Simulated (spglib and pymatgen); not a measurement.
Simulated powder pattern, Cu Kα1, λ = 1.54056 Å (kinematic, ideal powder, no thermal factors, no anomalous dispersion; the 14 strongest lines at most, above 1 %, up to 2θ = 90°):

```json
[
 {"2θ (°)": "18.26", "I/Imax (%)": "56"},
 {"2θ (°)": "18.27", "I/Imax (%)": "20"},
 {"2θ (°)": "29.08", "I/Imax (%)": "37"},
 {"2θ (°)": "31.90", "I/Imax (%)": "100"},
 {"2θ (°)": "31.93", "I/Imax (%)": "19"},
 {"2θ (°)": "37.03", "I/Imax (%)": "33"},
 {"2θ (°)": "41.58", "I/Imax (%)": "44"},
 {"2θ (°)": "43.70", "I/Imax (%)": "24"},
 {"2θ (°)": "49.64", "I/Imax (%)": "10"},
 {"2θ (°)": "49.66", "I/Imax (%)": "15"},
 {"2θ (°)": "56.84", "I/Imax (%)": "17"},
 {"2θ (°)": "56.86", "I/Imax (%)": "26"},
 {"2θ (°)": "66.67", "I/Imax (%)": "13"},
 {"2θ (°)": "87.52", "I/Imax (%)": "13"}
]
```

Question: To which candidate does the pattern belong?
A) SrCdAs2O7, P-1 (No. 2), a = 5.8985 Å, b = 7.2839 Å, c = 7.6268 Å, α = 101.17°, β = 90.36°, γ = 98.72°
B) Sr2YIrO6, P2₁/c (No. 14), a = 5.8249 Å, b = 5.8799 Å, c = 10.0839 Å, α = γ = 90.00°, β = 124.90°
C) Sr3CdIrO6, R-3c, hexagonal axes (No. 167), a = b = 9.7107 Å, c = 11.8784 Å, α = β = 90.00°, γ = 120.00°
D) Sr4Zn(IrO4)3, P-1 (No. 2), a = 5.6431 Å, b = 5.6740 Å, c = 7.9644 Å, α = 89.57°, β = 89.91°, γ = 89.95°

Answer: C, Sr3CdIrO6, R-3c, hexagonal axes (No. 167), a = b = 9.7107 Å, c = 11.8784 Å, α = β = 90.00°, γ = 120.00°

Other candidates: Sr4Zn(IrO4)3, DFT-relaxed, Materials Project mp-1218538; Sr2YIrO6, DFT-relaxed, Materials Project mp-15887; SrCdAs2O7, DFT-relaxed, Materials Project mp-1190367.

Coordinates from mp-15269 of the Materials Project (computed, not measured). (spglib and pymatgen; tolerance 0.01 Å.)
